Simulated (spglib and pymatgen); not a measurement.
**NaPr(SeO$_{4}$)$_{2}$ in P-1**

Space group P-1 (No. 2); a = 6.7138 Å, b = 7.2429 Å, c = 7.4779 Å, α = 80.82°, β = 83.05°, γ = 89.78°

```json
[
 {"atom": "Na", "site": "2i", "symmetry": "1", "x": "0.0678", "y": "0.6897", "z": "0.7243"},
 {"atom": "Pr", "site": "2i", "symmetry": "1", "x": "0.3563", "y": "0.1936", "z": "0.8020"},
 {"atom": "Se", "site": "2i", "symmetry": "1", "x": "0.1332", "y": "0.8144", "z": "0.2155"},
 {"atom": "Se", "site": "2i", "symmetry": "1", "x": "0.4316", "y": "0.2851", "z": "0.2886"},
 {"atom": "O", "site": "2i", "symmetry": "1", "x": "0.5683", "y": "0.0931", "z": "0.3171"},
 {"atom": "O", "site": "2i", "symmetry": "1", "x": "0.2551", "y": "0.7400", "z": "0.3934"},
 {"atom": "O", "site": "2i", "symmetry": "1", "x": "0.0345", "y": "0.0167", "z": "0.7616"},
 {"atom": "O", "site": "2i", "symmetry": "1", "x": "0.5948", "y": "0.4655", "z": "0.2409"},
 {"atom": "O", "site": "2i", "symmetry": "1", "x": "0.3235", "y": "0.8883", "z": "0.0491"},
 {"atom": "O", "site": "2i", "symmetry": "1", "x": "0.0084", "y": "0.3515", "z": "0.8438"},
 {"atom": "O", "site": "2i", "symmetry": "1", "x": "0.2881", "y": "0.2876", "z": "0.1203"},
 {"atom": "O", "site": "2i", "symmetry": "1", "x": "0.2785", "y": "0.2949", "z": "0.4806"}
]
```

Question: Do the factor-group analysis of the Γ-point phonons.

Answer: Point group -1, 24 atoms in the primitive cell, 72 modes. Γ = 36Ag + 36Au. Acoustic: 3Au. IR active: 33Au. Raman active: 36Ag. Silent: none. (Labels as in phonopy's character tables, standard setting.)

Coordinates from mp-560898 of the Materials Project (computed, not measured). By spglib and pymatgen, symprec 0.01 Å.
